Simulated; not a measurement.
The gradient vanishes at this geometry of [acetylene]+ (point group C2v).

```xyz
4

C     -0.7343     0.3895     0.0574
C      0.6016     0.2107     0.5365
H     -1.2585    -0.1227    -0.7721
H      1.3911    -0.4774     0.1781
```
Charge +1, spin multiplicity 4.

Task: Minimum or saddle, according to PBE/def2-TZVP, unrestricted as run?

Result: Minimum. Vibrational wavenumbers (cm⁻¹): 788, 958, 1031, 1326, 2985, 3001. At this level the state lies 72.6 kcal/mol above the end found at multiplicity 2. At this point <S²> = 3.75.
